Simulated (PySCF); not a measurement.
A small calculation by hand: entropy of an ideal gas

SiF₃Cl, SMILES Cl[Si](F)(F)F.

Coordinates come from a B3LYP-D3(BJ)/def2-SVP optimisation.

PySCF with B3LYP-D3(BJ)/def2-SVP gives the harmonic wavenumbers 211, 211, 329, 329, 336, 582, 871, 1009, 1009 cm⁻¹ and the rotational temperatures 0.1904, 0.1138, 0.1138 K. The molar mass is 120.53 g/mol, the symmetry number 3, the spin multiplicity 1.

Problem. Work out the entropy at 298.15 K and 1 atm in the rigid-rotor, harmonic-oscillator model.

Solution. 
Translation (Sackur–Tetrode at 1 atm): S = R[1.5 ln M + 2.5 ln T − 1.16487] = 168.5 J/(mol K).
Rotation: q = (√π/σ) T^1.5/√(θA θB θC) = 61300, S = R[ln q + 3/2] = 104.1 J/(mol K).
Vibration: with u = 1.4388 ν/T, each mode gives R[u/(e^u − 1) − ln(1 − e^−u)]:
```csv
ν (cm⁻¹),modes,u,S (J/(mol K))
211,2,1.02,17.03
329,2,1.59,10.59
336,1,1.62,5.15
582,1,2.81,2.02
871,1,4.20,0.66
1009,2,4.87,0.75
```
These are all the modes. Sum 36.2 J/(mol K).
Spin: R ln 1 = 0.0 J/(mol K).
Total 308.8 J/(mol K); the program's own thermochemistry gives 308.8. Translation makes up 55 % and vibration 12 %. Anharmonicity, hindered rotation and orbital degeneracy are left out.
